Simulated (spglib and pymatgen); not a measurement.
LaNiC2 in Amm2

Space group Amm2 (No. 38); a = 3.997 Å, b = 4.539 Å, c = 6.119 Å, α = β = γ = 90.00°

```
atom  site  symmetry       x       y       z
----  ----  --------  ------  ------  ------
La      2a       mm2  0.0000  0.0000  0.0005
Ni      2b       mm2  0.5000  0.5000  0.1116
C       4e       m..  0.5000  0.1496  0.3014
```

### Question
What layers does a cut along (100) meet, and what is the surface unit cell?

### Answer
Surface mesh 3.809 Å × 3.809 Å, angle 106.9°, area 13.89 Å². The stacking repeats (up to a lateral shift) every 3.997 Å. Layers (atoms within 0.1 Å grouped), per mesh:

```json
[
 {"layer": "1", "height (Å)": "0.00", "atoms": "C2 Ni", "gap to next (Å)": "2.00"},
 {"layer": "2", "height (Å)": "2.00", "atoms": "La", "gap to next (Å)": "2.00"}
]
```

The structure is the DFT-relaxed one (GGA, GGA+U or r2SCAN) of Materials Project entry mp-1018048. By spglib and pymatgen, symprec 0.01 Å.
